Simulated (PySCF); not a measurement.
Gas-phase reaction: Ga2H6 + N2H2 → 2 GaNH2 + 2 H2

Computed with PySCF and rigid-rotor harmonic-oscillator thermochemistry at 1 bar. † marks an energy on the PBE0/def2-TZVP geometry and frequencies; other levels use their own. All species are closed-shell singlets. B3LYP is the form with VWN-RPA correlation. Ga: all electrons, no relativistic terms. Ga2H6, GaNH2: computed as isolated molecules; such fragments, hydroxides, amides, oligomers or adducts are transient or little studied in the gas.

ωB97M-V/def2-TZVP† gives ΔH°(298 K) = -172 kJ.

**Question.** What do PBE0/def2-TZVP, BLYP/def2-TZVP†, B3LYP/def2-TZVP† give?

**Answer.** PBE0/def2-TZVP: -158 kJ; BLYP/def2-TZVP†: -232 kJ; B3LYP/def2-TZVP†: -210 kJ. For scale, ΔH°(298 K) is -172 kJ at this level, -139 kJ at ωB97X-V/def2-TZVP†, and runs from -232 to -115 kJ over the 19 levels computed.
